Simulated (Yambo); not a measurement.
Yambo run on ZnO (zinc blende, space group F-43m, No. 216). The wavefunctions come from this Quantum ESPRESSO step (PBEsol, PseudoDojo standard norm-conserving files, scalar-relativistic):

```
&CONTROL
  calculation = 'nscf'
  pseudo_dir = './pseudo'
  outdir = './out'
/
&SYSTEM
  ibrav = 0
  nat = 2
  ntyp = 2
  ecutwfc = 84.0
  ecutrho = 336.0
  occupations = 'fixed'
  force_symmorphic = .true.
  nbnd = 62
/
&ELECTRONS
  conv_thr = 2e-09
  diago_full_acc = .true.
  diago_thr_init = 1e-08
/
ATOMIC_SPECIES
O 15.9990 O.upf
Zn 65.3800 Zn.upf
CELL_PARAMETERS angstrom
  0.000000000000   2.271579385000   2.271579385000
  2.271579385000   0.000000000000   2.271579385000
  2.271579385000   2.271579385000   0.000000000000
ATOMIC_POSITIONS crystal
O   0.250000000000   0.250000000000   0.250000000000
Zn   0.000000000000   0.000000000000   0.000000000000
K_POINTS automatic
6 6 6 0 0 0
```

Yambo input:

```
rim_cut
gw0
dyson
el_el_corr
HF_and_locXC
ppa
em1d
RandQpts= 1000000
RandGvec= 1 Ry
EXXRLvcs= 84 Ry
VXCRLvcs= 336 Ry
Chimod= "HARTREE"
% BndsRnXp
 5 | 61 |
%
NGsBlkXp= 10 Ry
% LongDrXp
 1.0 | 1.0 | 1.0 |
%
PPAPntXp= 27.2114 eV
% GbndRnge
 1 | 61 |
%
GTermKind= "BG"
DysSolver= "n"
ExtendOut
% QPkrange
 1 | 1 | 13 | 14 |
 4 | 4 | 13 | 14 |
%
```

k points by index: 1 = Γ, 4 = L.

Resulting energies as the program prints them:

```
#    K-point    Band    Eo [eV]    E [eV]    E-Eo [eV]    Vxc [eV]    Vnlxc [eV]    Sc|Eo [eV]    Sc|E [eV]    dSc/dw|Eo [eV]    Re(Z)    Im(Z)
#
    1    13    0.000000    -0.890373    -0.890373    -24.97259    -30.82562    4.710899    4.962663    -7.693271    0.779590    -0.001261
    1    14    0.667567    1.032866    0.365299    -12.86973    -9.159890    -3.267869    -3.344538    -5.709981    0.826556    -0.001027
    4    13    -0.823859    -1.800022    -0.976163    -23.71340    -29.83050    4.862202    5.140945    -7.769113    0.777899    -0.001305
    4    14    5.494313    6.234769    0.740456    -12.93237    -7.635931    -4.404041    -4.555981    -5.585034    0.829700    0.002309
```
(The two width columns are left out.) Convergence of these settings isn't established.

Geometry relaxed with PBEsol.

This is not the ordinary phase of the substance.
